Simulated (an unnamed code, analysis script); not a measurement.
# NaNiO2: spin spirals and exchange

Wanted: E(q) and the moments of NaNiO2 along a path through the zone.

Method: PBEsol with U = 6 eV on Ni d (ortho-atomic projectors), PAW set soft_1 (files made for PBE), in the unnamed code.

Experimental background.

“Ordering and Spin Waves in NaNiO2 : A Stacked Quantum Ferromagnet” (2004, arxiv:cond-mat/0409727) reports for NaNiO2, monoclinic Jahn-Teller distorted layered structure, by neutron diffraction (30 g polycrystalline, solid-state synthesis in O2): moment (ordered moment per Ni, approximate) about 1 μB [only stated as consistent with modelling of very weak magnetic Bragg peaks; no refined …].

## Step 1: Set-up

Symmetry: C2/m, No. 12, monoclinic system. The conventional cell has a = 5.330 Å, b = 2.860 Å, c = 5.590 Å, α = 90.00°, β = 110.50°, γ = 90.00°. Nearest to Na lie 6 O at 2.29 to 2.34 Å. Ni has 6 O at 1.95 to 2.17 Å nearest. Nearest to O lie 3 Ni at 1.95 to 2.17 Å and 3 Na at 2.29 to 2.34 Å. Farther neighbours and most contacts between anions are not listed.

## Step 2: Starting state

First a free collinear run, to see which state the typed moments lead to.

The input, input.yaml:

```yaml
crystal:
  lattice:
    - [2.665, -1.43, 0.0]
    - [2.665, 1.43, 0.0]
    - [-1.9576592612, 0.0, 5.2359975379]
  atoms:
    - { symbol: Na, position: [0.5, 0.5, 0.5] }
    - { symbol: Ni, position: [0.0, 0.0, 0.0], spin: 2.0 }
    - { symbol: O, position: [0.278, 0.278, 0.795] }
    - { symbol: O, position: [0.722, 0.722, 0.205] }
magnetization:
  spin_polarized: true
kpoints:
  mp_grid: { grid: [8, 8, 4] }
hamiltonian:
  xc: pbesol
  hubbard:
    projectors: ortho-atomic
    sites: [{ species: Ni, l: d, u_eff: 6.0 }]
  pseudopotentials: { kind: paw, paw: { folder: soft_1 }, xc_functional: pbe }
scf:
  occupations: { method: fermi_dirac, width: 0.05 }
  max_iter: 120
  convergence: { dr2_threshold: 1.0e-08 }
output:
  write_density: true
  write_potential: true
  elf: true
  volumetric_format: npy
```

Run with:

```
$ dft run input.yaml --threads 2 --pin off --max-ram 5632MiB --backend cpu --events-out ev --progress --plain --runs-dir out
```

Numbers of over 12 decimals in the logs are rounded to 6 here.

The program printed:

```text
Engine: dft, aarch64-unknown-linux-gnu
Pseudopotentials: kind: paw
Pseudopotential: Na, paw, valence charge 9, recommended cutoff 420 eV (normal), soft_1/Na.paw
Pseudopotential: Ni, paw, valence charge 18, recommended cutoff 420 eV (normal), soft_1/Ni.paw
Pseudopotential: O, paw, valence charge 6, recommended cutoff 420 eV (normal), soft_1/O.paw
Functional definition: PBEsol
  exchange = pbesol_x
  correlation = pbesol_c
Crystal: 4 atoms, lattice volume = 39.908 Å³
Basis set: ecut = 420 eV, 775 PW (Γ)
Bands: 25, of which v1, the nominal top of the filled ones, is band 20 counted from 1 (19 counted from 0)
Symmetry: 4 space group operations
Space group: C2/m (ITA 12), of the structure as read, at distance tolerance 3.4e-5 Å
Magnetic group: BNS 12.58 (UNI 65), of the structure as read, at distance tolerance 3.4e-5 Å
k-points: 78 of 256
Non-local potential: Na, projectors of the file, l = 0: 3, l = 1: 2, l = 2: 1
Non-local potential: Ni, projectors of the file, l = 0: 3, l = 1: 2, l = 2: 3, l = 3: 1
Non-local potential: O, projectors of the file, l = 0: 2, l = 1: 2, l = 2: 1
PAW form: soft (Blöchl's): semilocal exchange-correlation on the pseudo side does not see the compensation charge
PAW frozen core: Na, regenerated for the run's functional, and the local potential with it (the file was generated under x = pbe(κ = 0.804, μ = 0.219515), c = pbe(β = 0.066725))
PAW frozen core: Ni, regenerated for the run's functional, and the local potential with it (the file was generated under x = pbe(κ = 0.804, μ = 0.219515), c = pbe(β = 0.066725))
PAW frozen core: O, regenerated for the run's functional, and the local potential with it (the file was generated under x = pbe(κ = 0.804, μ = 0.219515), c = pbe(β = 0.066725))
PAW one-centre angular grid: Na, 110 points (default); XC on 64 Gauss nodes
PAW one-centre angular grid: Ni, 590 points (default); XC on 64 Gauss nodes
PAW one-centre angular grid: O, 110 points (default); XC on 64 Gauss nodes
Initial density: superposition of atomic densities (chi_scale 0.1, normalization cell, long waves kept (reshape's long-wave potential 0.09 eV rms))
Starting moments: Σ|m| = 2 μB on 1 of 4 sites
Initial wavefunctions: pseudopotential atomic-orbital guess
Functional: x = pbesol(κ = 0.804, μ = 0.123457), c = pbesol(β = 0.046)
SCF iter   1: F=—  HF=-8402.104110 eV  |F-HF|=—  |Δ(HF+E_count)|=         —  Δρ=2.68e-1 (↑7.78e-2 ↓2.68e-1)  dr2=3.24e1  dr2_m=4.38e0  M=0.880 μB ∫|m|=0.894 μB  β_m=0.30  ethr=3.10e-3  ⟨swp⟩=5.1  Hψ=15373  notcnv=0
preconditioner: auto → Kerker (q_TF=auto, 2.718 Å⁻¹)  [metal: Δε(μ)=0.008 eV  Ē_g=17.870 eV  σ=0.050 eV  W_gap=0.04  n_scr=16 (ndim 8)  ℏωp=31.7 eV  f_vac=0.000  D(μ)=2.65/eV (n_scr^D=28)]
spin=Collinear: Kerker preconditioning applied to the charge; magnetization (m = ρ↑ − ρ↓) channel mixes plain (no charge-response kernel on spin).
SCF iter   2: F=—  HF=-8398.620641 eV  |F-HF|=—  |Δ(HF+E_count)|=    3.48e0  Δρ=6.41e-2 (↑6.41e-2 ↓4.70e-2)  dr2=1.84e0  dr2_m=2.33e-1  M=1.273 μB ∫|m|=1.361 μB  β_m=0.30  ethr=3.10e-3  ⟨swp⟩=3.6  Hψ=10164  notcnv=0  defer=18
SCF iter   3: F=—  HF=-8398.906608 eV  |F-HF|=—  |Δ(HF+E_count)|=   2.86e-1  Δρ=4.06e-2 (↑4.06e-2 ↓3.91e-2)  dr2=6.17e-1  dr2_m=3.12e-1  M=1.000 μB ∫|m|=1.215 μB  β_m=0.30  ethr=3.10e-3  ⟨swp⟩=2.8  Hψ=7746  notcnv=0  defer=79
SCF iter   4: F=—  HF=-8399.269215 eV  |F-HF|=—  |Δ(HF+E_count)|=   3.63e-1  Δρ=2.13e-2 (↑1.88e-2 ↓2.13e-2)  dr2=1.63e-1  dr2_m=1.18e-1  M=1.000 μB ∫|m|=1.264 μB  β_m=1.00  ethr=1.58e-3  ⟨swp⟩=2.8  Hψ=9269  notcnv=0  defer=94
SCF iter   5: F=—  HF=-8399.507798 eV  |F-HF|=—  |Δ(HF+E_count)|=   2.39e-1  Δρ=2.01e-2 (↑1.38e-2 ↓2.01e-2)  dr2=4.73e-1  dr2_m=6.83e-3  M=1.000 μB ∫|m|=1.324 μB  β_m=1.00  ethr=4.18e-4  ⟨swp⟩=2.6  Hψ=7675  notcnv=0  defer=94
SCF iter   6: F=—  HF=-8399.598393 eV  |F-HF|=—  |Δ(HF+E_count)|=   9.06e-2  Δρ=5.69e-3 (↑5.69e-3 ↓5.10e-3)  dr2=6.86e-2  dr2_m=3.69e-4  M=1.000 μB ∫|m|=1.336 μB  β_m=1.00  ethr=4.18e-4  ⟨swp⟩=2.8  Hψ=6646  notcnv=0  defer=101
SCF iter   7: F=—  HF=-8399.655521 eV  |F-HF|=—  |Δ(HF+E_count)|=   5.71e-2  Δρ=8.60e-3 (↑7.91e-3 ↓8.60e-3)  dr2=6.28e-2  dr2_m=1.65e-4  M=1.000 μB ∫|m|=1.333 μB  β_m=0.30  ethr=1.76e-4  ⟨swp⟩=2.6  Hψ=7106  notcnv=0  defer=106
Mixer restart at iter 7: flushing history
spin-set hold released at iteration 7 (site moments contracting): the magnetisation degrees of freedom join the quasi-Newton model from the next iteration; the mixer history was flushed
SCF iter   8: F=—  HF=-8399.687827 eV  |F-HF|=—  |Δ(HF+E_count)|=   3.23e-2  Δρ=2.73e-3 (↑2.37e-3 ↓2.73e-3)  dr2=7.53e-3  dr2_m=6.86e-4  M=1.000 μB ∫|m|=1.352 μB  β_m=0.46  ethr=1.61e-4  ⟨swp⟩=2.0  Hψ=4949  notcnv=0  defer=104
SCF iter   9: F=—  HF=-8399.719748 eV  |F-HF|=—  |Δ(HF+E_count)|=   3.19e-2  Δρ=2.68e-3 (↑2.68e-3 ↓2.62e-3)  dr2=6.04e-3  dr2_m=1.54e-3  M=1.000 μB ∫|m|=1.369 μB  β_m=0.73  ethr=1.93e-5  ⟨swp⟩=2.0  Hψ=6604  notcnv=0  defer=104
[...]
SCF iter  12: F=—  HF=-8399.743655 eV  |F-HF|=—  |Δ(HF+E_count)|=   2.70e-4  Δρ=1.57e-3 (↑1.57e-3 ↓1.29e-3)  dr2=2.32e-3  dr2_m=5.21e-5  M=1.000 μB ∫|m|=1.450 μB  β_m=0.97  ethr=4.31e-6  ⟨swp⟩=2.3  Hψ=6344  notcnv=0  defer=105
SCF iter  13: F=—  HF=-8399.743419 eV  |F-HF|=—  |Δ(HF+E_count)|=   2.36e-4  Δρ=3.40e-4 (↑1.14e-4 ↓3.40e-4)  dr2=3.36e-5  dr2_m=7.76e-6  M=1.000 μB ∫|m|=1.460 μB  β_m=0.98  ethr=4.31e-6  ⟨swp⟩=2.1  Hψ=4964  notcnv=0  defer=105
SCF iter  14: F=—  HF=-8399.743473 eV  |F-HF|=—  |Δ(HF+E_count)|=   5.34e-5  Δρ=5.20e-4 (↑2.38e-4 ↓5.20e-4)  dr2=1.71e-4  dr2_m=8.32e-6  M=1.000 μB ∫|m|=1.461 μB  β_m=0.98  ethr=8.60e-8  ⟨swp⟩=2.0  Hψ=6873  notcnv=0  defer=105
SCF iter  15: F=—  HF=-8399.743472 eV  |F-HF|=—  |Δ(HF+E_count)|=   4.42e-7  Δρ=7.58e-5 (↑7.58e-5 ↓2.47e-5)  dr2=2.66e-6  dr2_m=5.78e-7  M=1.000 μB ∫|m|=1.467 μB  β_m=0.99  ethr=8.60e-8  ⟨swp⟩=2.0  Hψ=6087  notcnv=0  defer=105
SCF iter  16: F=—  HF=-8399.743473 eV  |F-HF|=—  |Δ(HF+E_count)|=   1.12e-6  Δρ=3.21e-5 (↑3.21e-5 ↓1.33e-5)  dr2=9.40e-7  dr2_m=1.10e-7  M=1.000 μB ∫|m|=1.468 μB  β_m=1.00  ethr=6.83e-9  ⟨swp⟩=1.0  Hψ=3828  notcnv=0  defer=105
SCF iter  17: F=—  HF=-8399.743473 eV  |F-HF|=—  |Δ(HF+E_count)|=   1.50e-7  Δρ=1.33e-5 (↑1.33e-5 ↓9.20e-6)  dr2=1.68e-7  dr2_m=1.99e-8  M=1.000 μB ∫|m|=1.468 μB  β_m=0.97  ethr=2.41e-9  ⟨swp⟩=2.3  Hψ=6075  notcnv=0  defer=105
SCF iter  18: F=—  HF=-8399.743474 eV  |F-HF|=—  |Δ(HF+E_count)|=   3.97e-8  Δρ=5.76e-6 (↑5.76e-6 ↓5.08e-6)  dr2=3.33e-8  dr2_m=1.22e-9  M=1.000 μB ∫|m|=1.469 μB  β_m=0.98  ethr=4.31e-10  ⟨swp⟩=2.0  Hψ=6195  notcnv=0  defer=105
SCF iter  19: F=-8399.743474 eV  HF=-8399.743474 eV  |F-HF|=3.27e-9  |Δ(HF+E_count)|=   1.08e-8  Δρ=3.36e-6 (↑2.22e-6 ↓3.36e-6)  dr2=8.32e-9  dr2_m=3.49e-10  M=1.000 μB ∫|m|=1.469 μB  ethr=2.56e-11  ⟨swp⟩=5.8  Hψ=10038  notcnv=0
SCF 1 converged in 19 iterations: F = -8399.743474 eV  dr2 = 8.32e-9
  greatest PAW one-centre occupation: 1.001 electrons in one spin orbital (limit 2), on the Ni atom at site 1 (counted from 0), in its partial waves of l = 1
Symmetry: 2 space group operations
k-points: 132 of 256
Initial density: read from a saved state, or passed on in memory by an earlier SCF of this step, an earlier step, the calling program or the single point that the run made first
Starting moments: Σ|m| = 2 μB on 1 of 4 sites; this step starts from the density that it was given
Initial wavefunctions: those read from a saved state, or passed on in memory by an earlier step or the calling program
iter 1 solved again at ethr=2.13e-11 eV; its pass at ethr=2.56e-6 eV (dr2=8.29e-9 eV) is discarded
SCF iter   1: F=—  HF=-8399.743474 eV  |F-HF|=—  |Δ(HF+E_count)|=         —  Δρ=3.34e-6 (↑2.23e-6 ↓3.34e-6)  dr2=8.28e-9  dr2_m=3.48e-10  M=1.000 μB ∫|m|=1.469 μB  ethr=2.13e-11  ⟨swp⟩=1.0  Hψ=33327  notcnv=0
preconditioner: auto → Kerker (q_TF=auto, 2.718 Å⁻¹)  [metal: Δε(μ)=0.072 eV  Ē_g=17.270 eV  σ=0.050 eV  W_gap=0.34  n_scr=16 (ndim 8)  ℏωp=31.7 eV  f_vac=0.055  D(μ)=0.33/eV (n_scr^D=2)]
spin=Collinear: Kerker preconditioning applied to the charge; magnetization (m = ρ↑ − ρ↓) channel mixes plain (no charge-response kernel on spin).
an SCF along what the orbitals of the run's state read of its open shells (or to have them read: on a GPU, or by another smearing), with 2 of the crystal's symmetry operations given up (132 k-points in place of 78), reached no lower state that the run goes on to. This is no proof of a minimum
SCF converged after 19 iterations
Magnetization: 1.0000 μB (20.0000 up, 19.0000 down)
Absolute magnetization: 1.4752 μB (∫|ρ↑−ρ↓|, with the PAW one-centre terms)
Spin contamination: 0.1492 ħ² per cell (⟨S²⟩ above its minimum at these occupations)
Per-site moments (μB) at R_I (Å): [(0.00122863, 0.945011), (1.131254, 0.805007), (-0.083167, 0.805007), (-0.083167, 0.805007)]
Free energy (F): -8399.743474 eV
Harris-Foulkes:  -8399.743474 eV  (|F-HF|=3.27e-9)
Internal energy: -8399.740252 eV  (E = F + TS)
E sigma→0 (E₀):  -8399.741863 eV
Entropy (-TS):   -0.003222 eV (-0.806 meV/atom)
Fermi energy:    8.672990 eV
--- Per-component energies (eV) ---
  E_band       = -616.172365
  E_kinetic    = 780.757762
  E_local      = -5645.767707  (includes V_loc(G=0)·N_el)
  E_nonlocal   = 270.302130
  E_hartree    = 2570.135042
  E_xc         = -288.660460
  E_vxc        = -372.198413  (∫ρ·V_xc dr)
  E_hubbard    = 1.875862  (on-site DFT+U / exact-exchange correction)
  E_vhub       = -21.214993  (the Hubbard potential's part of the band-sum identity)
  E_paw        = -2212.886742  (= ΣΔE_a)
  E_vpaw       = -768.318778  (= ΣTr[D̂ρ^β])
  E_aug_tail   = 0.002411  (compensation charges beyond the density's cutoff)
  E_ewald      = -3875.821109
  E_core_change = 0.322559  (= ΣΔE_core)
  E_smearing   = -0.003222  (= −TS)
  E_closure    = 0.000000  (closes the sum)
  Σ components = -8399.743474   (vs F -8399.743474, Δ=0.00e0)
--- Band table (eV; the first three rows and the last of 156) ---
  k-point 0 ↑: bands = [... 16 lower, 7.4132, 7.6002, 7.7225, 8.7143, 9.6605, 12.9761, 16.7246, 18.9968, ... 1 higher]
  k-point 1 ↑: bands = [... 16 lower, 6.9538, 7.5641, 7.6643, 8.7575, 9.6952, 13.7184, 16.3849, 18.7928, ... 1 higher]
  k-point 2 ↑: bands = [... 16 lower, 6.3970, 7.5290, 7.6201, 8.7959, 9.7286, 15.1888, 15.2207, 18.6566, ... 1 higher]
  k-point 77 ↓: bands = [... 16 lower, 6.1958, 6.5028, 6.8788, 11.2158, 11.4529, 17.9390, 18.4117, 19.3171, ... 1 higher]
Occupation matrices written to <dir>
```

Elapsed: 13 s, on 2 threads of Arm Neoverse V1, shared host; peak memory 0.68 GiB; 26 s of CPU time.

Reading the cycles: dr2 is the Hartree energy of the density residual (eV), the measure of convergence; HF is the Harris–Foulkes estimate of the energy, which meets the free energy F at convergence.

Spin moment in the atom's sphere by atom:

| atom | spin moment in the atom's sphere (μB) |
| --- | --- |
| Na1 | 0.00 |
| Ni2 | 1.13 |
| O3 | -0.08 |
| O4 | -0.08 |

Tables count atoms from 1; parts of the log count from 0.

The run ends ferromagnetic, with a net moment of 1 μB a cell. With one Ni atom carrying the moment, parallel order of its images is forced by the cell, not found.

Spin density in the ac plane of the conventional cell at fractional y = 0.000, with atoms of Na and Ni and O within 0.2 Å of it.

Ten even steps from '0' (-0.1 e/Å³) to '9' (3.7 e/Å³), each cell a mean:
```
620000000000004
100000000000000
000000000000000
000000000000000
000000000000000
000000000000000
000000000000000
000000000000000
000000000000000
000000000000000
000000000000000
000000000000000
000000000000000
210000000000002
920000000000017
```
Columns run along a (5.3 Å), rows up along c (5.6 Å), edges of the conventional cell, whose origin can differ from the input's. Atoms in or near the plane, at fractional coordinates: Na at (0.50, 0.50), Ni at (0.00, 0.00), O at (0.28, 0.80), O at (0.72, 0.20).

Valence density in the ac plane of the conventional cell at fractional y = 0.000, with atoms of Na and Ni and O within 0.2 Å of it. It is the smooth field of the valence electrons, not physical close to the nuclei.

Ten steps, logarithmic in the rise over the least value, from '0' (0 e/Å³) to '9' (47 e/Å³), each cell a mean:
```
851111100000158
411344210000135
112565200000011
013554100000000
012332000000000
001110023100000
000000477300000
000001687300000
000001564000000
000000110012210
000000000244310
000000001356410
221000001355311
762000001232115
973000000110148
```
Columns run along a (5.3 Å), rows up along c (5.6 Å), edges of the conventional cell, whose origin can differ from the input's. Atoms in or near the plane, at fractional coordinates: Na at (0.50, 0.50), Ni at (0.00, 0.00), O at (0.28, 0.80), O at (0.72, 0.20).

ELF in the ac plane of the conventional cell at fractional y = 0.000, with atoms of Na and Ni and O within 0.2 Å of it. It is the smooth field of the valence electrons, not physical close to the nuclei.

Ten even steps from '0' (0.02) to '9' (0.93), each cell a mean:
```
831366410000148
314777730000124
137756730000011
158768620000000
268897300000000
147862134300000
013311445510000
000003534400100
000003554125531
000001221278863
000000002788873
110000015865872
221000016767841
642100014777413
962111112342128
```
Columns run along a (5.3 Å), rows up along c (5.6 Å), edges of the conventional cell, whose origin can differ from the input's. Atoms in or near the plane, at fractional coordinates: Na at (0.50, 0.50), Ni at (0.00, 0.00), O at (0.28, 0.80), O at (0.72, 0.20).

## Step 3: Denser mesh

Levels at the Fermi energy are partly filled, so moments and energy differences can hang on the k-mesh, and the state is solved again on a denser one.

input.yaml, the sections that differ from step 2:

```yaml
crystal:
  lattice:
    - [2.665, -1.43, 0.0]
    - [2.665, 1.43, 0.0]
    - [-1.9576592612, 0.0, 5.2359975379]
  atoms:
    - { symbol: Na, position: [0.5, 0.5, 0.5] }
    - { symbol: Ni, position: [0.0, 0.0, 0.0], spin: 1.13 }
    - { symbol: O, position: [0.278, 0.278, 0.795] }
    - { symbol: O, position: [0.722, 0.722, 0.205] }
kpoints:
  mp_grid: { grid: [15, 15, 8] }
basis:
  ecutwfc: 420.0
checkpoint:
  read: start
  write: ck
  compress: false
  write_wavefunctions: false
  write_every: 100000
# magnetization, hamiltonian, scf: as in step 2
# output: removed
```

Run with:

```
$ dft run input.yaml --threads 4 --pin off --max-ram 11264MiB --backend cpu --events-out ev --progress --plain --runs-dir out
```

The program printed:

```text
[...]
Absolute magnetization: 1.4758 μB (∫|ρ↑−ρ↓|, with the PAW one-centre terms)
[...]
Per-site moments (μB) at R_I (Å): [(0.00124752, 0.945011), (1.131824, 0.805007), (-0.083443, 0.805007), (-0.083443, 0.805007)]
Free energy (F): -8399.743312 eV
[...]
Internal energy: -8399.739665 eV  (E = F + TS)
E sigma→0 (E₀):  -8399.741489 eV
Entropy (-TS):   -0.003646 eV (-0.912 meV/atom)
Fermi energy:    8.699292 eV
[...]
Occupation matrices written to <dir>
[key lines of the parts left out:]
SCF converged after 6 iterations
Magnetization: 1.0000 μB (20.0000 up, 19.0000 down)
```

Elapsed: 28 s, on 4 threads; peak memory 3 GiB.

Spin moment in the atom's sphere by atom:

| atom | spin moment in the atom's sphere (μB) |
| --- | --- |
| Na1 | 0.00 |
| Ni2 | 1.13 |
| O3 | -0.08 |
| O4 | -0.08 |

The run ends ferromagnetic, with a net moment of 1 μB a cell, against 1 μB on the first mesh.

Each spiral starts from these moments, tilted 90° from the rotation axis z (a flat spiral), and is free to relax. Spin–orbit coupling is switched off, so the energy does not depend on how the axis lies in the crystal. The folder named start holds the saved collinear state, from which each run begins.

The runs on spinors take the mesh 12×12×8.

## Step 4: q = (0, 0, 0)

The reference is the same input at q = 0, so that basis and exchange-correlation form match those at other q. Every q is chosen so that q/2 is a mesh vector: every spiral then samples the k-points of q = 0, and much mesh noise cancels.

input.yaml, the sections that differ from step 3:

```yaml
crystal:
  lattice:
    - [2.665, -1.43, 0.0]
    - [2.665, 1.43, 0.0]
    - [-1.9576592612, 0.0, 5.2359975379]
  atoms:
    - { symbol: Na, position: [0.5, 0.5, 0.5] }
    - { symbol: Ni, position: [0.0, 0.0, 0.0], spin: 1.13, spin_axis: [1.0, 0.0, 0.0] }
    - { symbol: O, position: [0.278, 0.278, 0.795] }
    - { symbol: O, position: [0.722, 0.722, 0.205] }
kpoints:
  mp_grid: { grid: [12, 12, 8] }
magnetization:
  noncollinear: true
  spin_spiral: { q: [0.0, 0.0, 0.0] }
checkpoint:
  read: start
# hamiltonian, scf, basis: as in step 3
```

Run with:

```
$ dft run input.yaml --threads 2 --pin off --max-ram 5632MiB --backend cpu --events-out ev --progress --plain --runs-dir out
```

The program printed:

```text
Warning: magnetization.spin_spiral: disabling space-group detection — beside a Hubbard shell, its report or a lock it is not worked out which of the operations that keep the spiral keep those too, and one that does not would average them into another order's, and files of the run's orbitals state none, so no spatial operation reduces the k-mesh or symmetrises the density; of a planar spiral with no Hubbard correction or report and no files of its own orbitals, on a mesh that holds points beside their negatives, k and −k, whose spinors are each other's conjugates with the components exchanged, are solved as one point, and the moment along z is held at nought; [rest of the remark cut]
Warning: checkpoint.read: spin treatment differs: saved collinear, current noncollinear; the saved charge density seeds this run and the saved magnetisation is carried along the axis that this deck's starting moments share; the saved density holds an absolute magnetisation of 1.5e0 μB; saved orbitals are not carried; the saved PAW projector densities are carried along that axis; the saved DFT+U occupations are carried along that axis
Warning: checkpoint.read: magnetization.spin_spiral differs: saved none, current q = [0, 0, 0]; the saved state is no spin spiral's: the SCF starts from none of its orbitals and from its density, each atom's moment turned about z as a whole to its place on this deck's spiral. A spiral's own state at q: [0, 0, 0] serves better
[...]
Crystal: 4 atoms, lattice volume = 39.908 Å³
Basis set: ecut = 420 eV, 775 PW (Γ)
Bands: 48, of which v1, the nominal top of the filled ones, is band 39 counted from 1 (38 counted from 0)
Symmetry: 1 space group operations
k-points: 1152
Spin spiral: q = (0, 0, 0) of the reciprocal vectors; moments are told in the frame that turns with it, a site's in that at the site
[...]
SCF iter   1: F=—  HF=-8399.743264 eV  |F-HF|=—  |Δ(HF+E_count)|=         —  Δρ=2.15e-5  dr2=4.75e-8  dr2_m=3.82e-8  ethr=1.02e-7  |M|=1.00e0 ∫|m|=1.47e0 μB  |m|>n=0.0e0 m-floor=0.0e0 τ_xc=3.9e-16 mc-row=0.0e0  β_m=0.30  ⟨swp⟩=3.6  Hψ=353632  notcnv=0
[...]
spin=Noncollinear: Kerker preconditioning applied to the charge; magnetization (m_x, m_y, m_z) channels mix plain (no charge-response kernel on spin).
SCF iter   2: F=—  HF=-8399.743269 eV  |F-HF|=—  |Δ(HF+E_count)|=   4.30e-6  Δρ=1.58e-5  dr2=2.32e-8  dr2_m=2.29e-8  ethr=1.22e-10  |M|=1.00e0 ∫|m|=1.47e0 μB  |m|>n=0.0e0 m-floor=0.0e0 τ_xc=2.0e-8 mc-row=0.0e0  β_m=0.65  ⟨swp⟩=2.5  Hψ=100571  notcnv=0
[...]
SCF iter   4: F=-8399.743269 eV  HF=-8399.743269 eV  |F-HF|=1.94e-9  |Δ(HF+E_count)|=   3.69e-9  Δρ=6.20e-6  dr2=1.38e-9  dr2_m=3.52e-9  ethr=2.56e-11  |M|=1.00e0 ∫|m|=1.47e0 μB  |m|>n=0.0e0 m-floor=0.0e0 τ_xc=9.3e-9 mc-row=0.0e0  ⟨swp⟩=1.0  Hψ=158988  notcnv=0
SCF 1 converged in 4 iterations: F = -8399.743269 eV  dr2 = 1.38e-9
[...]
SCF converged after 4 iterations
Magnetization: |M| = 1.0000 μB,  M = (+1.0000, +0.0000, +0.0000) μB
Absolute magnetization: 1.4758 μB (∫|m|, with the PAW one-centre terms)
  site 0: m = (+0.0012, +0.0000, -0.0000) μB, |m| = 0.0012 μB  (R = 0.95 Å)
  site 1: m = (+1.1317, +0.0000, +0.0000) μB, |m| = 1.1317 μB  (R = 0.81 Å)
  site 2: m = (-0.0834, -0.0000, +0.0000) μB, |m| = 0.0834 μB  (R = 0.81 Å)
  site 3: m = (-0.0834, -0.0000, +0.0000) μB, |m| = 0.0834 μB  (R = 0.81 Å)
Free energy (F): -8399.743269 eV
[...]
Internal energy: -8399.739519 eV  (E = F + TS)
E sigma→0 (E₀):  -8399.741394 eV
Entropy (-TS):   -0.003750 eV (-0.938 meV/atom)
Fermi energy:    8.698349 eV
[...]
```

Elapsed: 3.9 min, on 2 threads; peak memory 4.3 GiB.

The largest moment is 1.13 μB, against 1.13 μB in the collinear run.

(Continued in part 2 of 2.)

[Logs and program files are shortened in this print: banners, set-up blocks, solver, clock and traceback lines can be left out without a mark of their own.]

[Logs are printed without paths, hosts, clocks, repeated set-up lines and the standing remarks that a program may print on its own settings, such as how far it seeks lower states.]

[Hosts, paths, dates, database ids (printed as entryN), source tags and the programs' standing remarks are cut or masked in the printed files.]
